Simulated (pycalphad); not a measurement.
**Phase fractions of Al-0.48Zn-4.84Sn (at.%)**

Source of the numbers: pycalphad with the COST 507 light-alloy database (1999); pressure 1 atm. The data set is of 1999 and partly superseded. Amounts are mole fractions of atoms.

```csv
T (K),liquid,fcc,bct (Sn)
925,1.000,-,-
875,0.323,0.677,-
825,0.083,0.917,-
775,0.066,0.934,-
725,0.059,0.941,-
675,0.055,0.945,-
625,0.053,0.947,-
575,(withheld),(withheld),-
525,(withheld),(withheld),-
475,-,0.951,0.049
425,-,0.951,0.049
375,-,0.951,0.049
```

Task: Complete the blanks.

Result: 
- 575, liquid: 0.051
- 575, fcc: 0.949
- 525, liquid: 0.050
- 525, fcc: 0.950
